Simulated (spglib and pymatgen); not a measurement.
Simulated powder pattern, Fe Kα, λ = 1.93735 Å (kinematic, ideal powder, no thermal factors, no anomalous dispersion; the 14 strongest lines at most, above 1 %, up to 2θ = 90°):

```json
[
 {"2θ (°)": "22.63", "I/Imax (%)": "1.2"},
 {"2θ (°)": "26.19", "I/Imax (%)": "2.0"},
 {"2θ (°)": "37.38", "I/Imax (%)": "100"},
 {"2θ (°)": "44.14", "I/Imax (%)": "1.5"},
 {"2θ (°)": "53.89", "I/Imax (%)": "28"},
 {"2θ (°)": "59.18", "I/Imax (%)": "1.0"},
 {"2θ (°)": "67.42", "I/Imax (%)": "39"},
 {"2θ (°)": "79.71", "I/Imax (%)": "18"}
]
```

Which structure gives this pattern?
(A) Ba2YbSbO6, Fm-3m (No. 225), a = b = c = 8.5510 Å, α = β = γ = 90.00°
(B) Ba3CuSb2O9, P6₃mc (No. 186), a = b = 5.8868 Å, c = 14.5760 Å, α = β = 90.00°, γ = 120.00°
(C) Ba2LaSbO6, P2₁/c (No. 14), a = 6.1727 Å, b = 6.1818 Å, c = 10.6985 Å, α = γ = 90.00°, β = 125.13°
(D) BaYbFe4O7, C2 (No. 5), a = 8.8131 Å, b = 9.2827 Å, c = 6.3511 Å, α = γ = 90.00°, β = 133.46°

A, Ba2YbSbO6, Fm-3m (No. 225), a = b = c = 8.5510 Å, α = β = γ = 90.00°

Other candidates: Ba2LaSbO6, DFT-relaxed, Materials Project mp-556375; Ba3CuSb2O9, DFT-relaxed, Materials Project mp-17145; BaYbFe4O7, DFT-relaxed, Materials Project mp-1104197.

Coordinates from mp-14294 of the Materials Project (computed, not measured). By spglib and pymatgen, symprec 0.01 Å.
